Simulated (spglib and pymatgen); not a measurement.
## KLiMnPCO₇: one structure

```
CELL_PARAMETERS angstrom
      5.39605     0.00000     0.00000
      0.00000     6.31739     0.00000
     -0.28389     0.00000     9.98868
ATOMIC_POSITIONS crystal
  K  0.23470 0.42430 0.75710
  K  0.76530 0.92430 0.24290
  Li 0.23000 0.91400 0.88380
  Li 0.77000 0.41400 0.11620
  Mn 0.77370 0.78300 0.63780
  Mn 0.22630 0.28300 0.36220
  P  0.70620 0.27760 0.55840
  P  0.29380 0.77760 0.44160
  C  0.73370 0.73390 0.90280
  C  0.26630 0.23390 0.09720
  O  0.22910 0.17720 0.97610
  O  0.77090 0.67720 0.02390
  O  0.92790 0.76870 0.82590
  O  0.07210 0.26870 0.17410
  O  0.51920 0.75840 0.84510
  O  0.48080 0.25840 0.15490
  O  0.76710 0.08860 0.65450
  O  0.23290 0.58860 0.34550
  O  0.76310 0.47240 0.65100
  O  0.23690 0.97240 0.34900
  O  0.14800 0.77350 0.57000
  O  0.85200 0.27350 0.43000
  O  0.41980 0.27850 0.52650
  O  0.58020 0.77850 0.47350
```

### Question
Give the reciprocal lattice vectors (with 2π) and the volume of the Brillouin zone.

### Answer
rows in 1/Å:
```
1.1644  0.0000  0.0331
0.0000  0.9946  0.0000
0.0000  0.0000  0.6290
```

Zone volume 0.7285 Å⁻³.

### Question
How many irreducible k-points remain of a Γ-centred 4×4×3 mesh, with time reversal?

### Answer
21 of 48.

The structure is the DFT-relaxed one (GGA, GGA+U or r2SCAN) of Materials Project entry mp-761124. By spglib and pymatgen, symprec 0.01 Å.
